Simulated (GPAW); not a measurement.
Input and output of a self-consistent single point for ZnTe (Imm2, 2 atoms in the cell) (GPAW).

Computed with PBE, GPAW PAW datasets PBE (gpaw-data 1.0.1) (plane waves; GPAW).

The change in words: 1 x 1 x 1 supercell, one Zn atom moved by 0.02 angstrom along z. Reference geometry:
```
ZnTe
1.0
    0.00000     3.04085     3.04085
    3.04085     0.00000     3.04085
    3.04085     3.04085     0.00000
Zn Te
1 1
Direct
  0.00000   0.00000   0.00000
  0.25000   0.25000   0.25000
```

Reference input (self-consistent single point, DFT PBE, plane waves, GPAW PAW datasets PBE (gpaw-data 1.0.1)): mode = pw; ecut = 800 eV; xc = PBE; kpts = 5 5 5; mesh shift (steps) = 0 0 0; occupations.name = fermi-dirac; occupations.width = 0.05 eV; nbands = -6; convergence.bands = -4; symmetry.symmorphic = false; symmetry.tolerance = 0.0005; maxiter = 120. This run's input differs from it in these lines:

```diff
@@ -8,3 +8,3 @@
                     [3.040850, 3.040850, 0.000000]],
-              scaled_positions=[[0.000000, 0.000000, 0.000000],
+              scaled_positions=[[0.003289, 0.003289, -0.003289],
                                 [0.250000, 0.250000, 0.250000]],
```

The program printed (abridged):

```
     iter     time        total  log10-change:
                         energy   eigst   dens
iter:   1 --:--:--    -5.346407   +0.84
iter:   2 --:--:--    -5.388873   +0.16  -1.30
iter:   3 --:--:--    -5.298394   -0.97  -1.33
iter:   4 --:--:--    -5.354345   -1.41  -1.50
iter:   5 --:--:--    -5.303605   -1.89  -1.71
iter:   6 --:--:--    -5.311072   -2.40  -2.22
iter:   7 --:--:--    -5.349926   -2.30  -2.37
iter:   8 --:--:--    -5.301384   -1.80  -2.16
iter:   9 --:--:--    -5.303571   -2.82  -3.07
iter:  10 --:--:--    -5.303020c  -4.18  -2.87
iter:  11 --:--:--    -5.301041c  -3.27  -2.90
iter:  12 --:--:--    -5.301093c  -4.05  -3.73
iter:  13 --:--:--    -5.301059c  -5.45  -3.78
iter:  14 --:--:--    -5.301058c  -5.91  -4.01c
iter:  15 --:--:--    -5.301059c  -6.73  -4.12c
iter:  16 --:--:--    -5.301058c  -6.86  -4.22c
iter:  17 --:--:--    -5.301058c  -8.18c -4.35c
Converged after 17 iterations.

Dipole moment: (-4.891665, -4.891665, -5.167064) |e|*Ang

Energy contributions relative to reference atoms: (reference = -233652.010087)

Kinetic:        +13.304982
Potential:      -11.462310
External:        +0.000000
XC:              -7.292169
Entropy (-ST):   -0.000000
Local:           +0.148439
SIC:             +0.000000
--------------------------
Free energy:     -5.301058
Extrapolated:    -5.301058

Showing only first 2 kpts
 Kpt  Band  Eigenvalues  Occupancy
  0     7      4.12554    2.00000
  0     8      4.15151    2.00000
  0     9      5.43262    0.00001
  0    10      8.50730    0.00000

  1     7      2.09796    2.00000
  1     8      3.49085    2.00000
  1     9      7.27310    0.00000
  1    10      9.27304    0.00000

Fermi level: 4.80863

Gap: 1.281 eV
Transition (v -> c):
  (s=0, k=0, n=8, [0.00, 0.00, 0.00]) -> (s=0, k=0, n=9, [0.00, 0.00, 0.00])
No difference between direct/indirect transitions
Energy (eV): -5.301058

Forces in eV/Ang:
  0 Zn    0.00000    0.00000   -0.10638
  1 Te    0.00000    0.00000    0.10600

Stress tensor:
    -0.013685    -0.002018     0.000000
    -0.002018    -0.013685     0.000000
     0.000000     0.000000    -0.013637
Stress (GPa, Voigt): [-2.1926 -2.1926 -2.1848  0.      0.     -0.3234]
```

The run converged in 17 iterations. GPAW prints stress with tension positive. Against the reference run the free energy stays essentially unchanged (within 1 meV/atom), the pressure moves little (2.18 to 2.19 GPa), the largest force goes from 0.000 to 0.106 eV/Å and the gap on the mesh goes from 1.307 to 1.281 eV.

The starting cell has typed, rounded lattice constants, without a prior relaxation at this level. Its lattice was rescaled by up to half a per cent. For this run, on top of that: 1 x 1 x 1 supercell, one Zn atom moved by 0.02 angstrom along z. Spin-orbit coupling is off.

Cost on one core of a shared machine: roughly 40 s.
